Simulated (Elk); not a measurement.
Band structure of Na₃Ca (P1, 4 atoms in the cell).

```xyz
4
Lattice="5.3546 0.0000 0.0000 0.0000 5.3546 0.0000 0.0000 0.0000 5.3546" Properties=species:S:1:pos:R:3 pbc="T T T"
Na     0.0242     2.6640     2.6739
Na     2.6740     0.0225     2.7007
Na     2.6593     2.6595    -0.0298
Ca    -0.0028     0.0086     0.0098
```

Method: Elk with LDA (PW92), all-electron FP-LAPW, Elk's shipped species files, default APW+lo basis.

Settings: stype = 0; swidth = 0.00999582 Ha; ngridk = 4 4 4; maxscl = 100.

The starting cell comes from a database of computed structures (which also holds hypothetical and non-ambient phases and stackings), without a prior relaxation at this level. Its atoms were displaced at random from the sites of space group no. 221. Values depend on the basis (sphere radii, cutoffs, local orbitals), which need not be converged.

Levels in eV from the Fermi level, bands 15 to 22:
```csv
point,15,16,17,18,19,20,21,22
Γ,-23.61,-23.61,-3.57,0.70,0.70,1.49,1.49,1.49
X,-23.61,-23.61,-2.36,-2.01,0.98,1.31,1.31,2.00
M,-23.61,-23.61,-1.16,-0.85,-0.84,-0.78,1.54,1.54
R,-23.61,-23.61,0.14,0.15,0.15,0.21,0.21,0.22
```

Bands cross the Fermi level along this path, so the cell is metallic at this level.
